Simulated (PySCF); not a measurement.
Zn(F)(NH2) (FH2NZn), SMILES [F][Zn][NH2]. Heavy atoms are numbered as in [Zn:1]([F:2])[NH2:3]. Hydrogens are named by the atom that carries them.

Geometry: PBE-D3(BJ)/def2-TZVP. The values are those of a single conformer.

All values below come from PBE0/pcSseg-2 run with PySCF.

GIAO shieldings, no solvent; atoms alike by connectivity are averaged. δ = σ(ref) − σ: ¹⁹F against CFCl3 (σ = 165.8 ppm); ¹⁵N against NH3 (σ = 263.3 ppm); ¹H against TMS (σ = 31.54 ppm), references at their B3LYP-D3(BJ)/def2-TZVP geometries, non-relativistic.

### Question
Estimate the chemical shifts. (An estimate is asked for; the answer gives what the named calculation found.)

### Answer

| nucleus | atoms | count | δ (ppm) |
|---|---|---|---|
| ¹⁹F | F2 | 1 | -249.1 |
| ¹⁵N | N3 (NH2) | 1 | -17.4 |
| ¹H | H on N3 | 2 | -0.09 |
